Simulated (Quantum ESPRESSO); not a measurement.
```yaml
crystal:
  lattice:
    - [4.90700, 0.00000, 0.00000]
    - [-2.45350, 4.24959, 0.00000]
    - [0.00000, 0.00000, 9.62000]
  atoms:
    - { symbol: Ga, position: [0.33333, 0.66667, 0.25000] }
    - { symbol: Ga, position: [0.66667, 0.33333, 0.75000] }
    - { symbol: Ba, position: [0.00000, 0.00000, 0.00000] }
    - { symbol: Ba, position: [0.00000, 0.00000, 0.50000] }
    - { symbol: B, position: [0.66667, 0.33333, 0.25000] }
    - { symbol: B, position: [0.33333, 0.66667, 0.75000] }
    - { symbol: F, position: [0.33333, 0.66667, 0.04379] }
    - { symbol: F, position: [0.66667, 0.33333, 0.54379] }
    - { symbol: F, position: [0.66667, 0.33333, 0.95621] }
    - { symbol: F, position: [0.33333, 0.66667, 0.45621] }
    - { symbol: O, position: [0.37322, 0.30662, 0.25000] }
    - { symbol: O, position: [0.06661, 0.37322, 0.75000] }
    - { symbol: O, position: [0.69338, 0.06661, 0.25000] }
    - { symbol: O, position: [0.62678, 0.69338, 0.75000] }
    - { symbol: O, position: [0.93339, 0.62678, 0.25000] }
    - { symbol: O, position: [0.30662, 0.93339, 0.75000] }
```
The cell was made here from an entry of the Crystallography Open Database (unchecked): atoms relaxed with PBE in the measured cell (PBE without dispersion, pw.x of a modified build of Quantum ESPRESSO, symmetry kept).  Stability against distortions was not tested.

A lattice sum over point charges, one formal value an element (Ba +2, Ga +3, B +3, O -2, F -1), with no Sternheimer factor, costs far less than a self-consistent run. Taken along the main axis of each site's self-consistent tensor, it gives:

```json
[
 {"site": "Ga (atoms 1, 2)", "V along that axis, point charges (a.u.)": "0.041"},
 {"site": "Ba (atoms 3, 4)", "V along that axis, point charges (a.u.)": "-0.013"},
 {"site": "B (atoms 5, 6)", "V along that axis, point charges (a.u.)": "0.289"},
 {"site": "F (atoms 7, 8, 9, 10)", "V along that axis, point charges (a.u.)": "0.076"},
 {"site": "O (atoms 11, 12, 13, 14, 15, 16)", "V along that axis, point charges (a.u.)": "0.258"}
]
```

Task: How do the values of a PBE PAW density (pw.x of Quantum ESPRESSO, JTH datasets) with the all-electron reconstruction of Petrilli and co-workers compare?

Result: 
```tsv
site	Vzz, PAW (a.u.)	PAW over point charges
Ga	0.579	14
Ba	-0.111	8.5
B	0.318	1.1
F	0.676	8.9
O	0.739	2.9
```
  Cores are frozen. Against all-electron runs on small test molecules, this scheme's |Vzz| missed by −8 % on Ga, +19 % on B, −6 to +4 % (−29 % in KF) on F, −2 to +6 % on O. Ba had no test against all-electron runs. Spin–orbit coupling is left out, a limit on Ba.
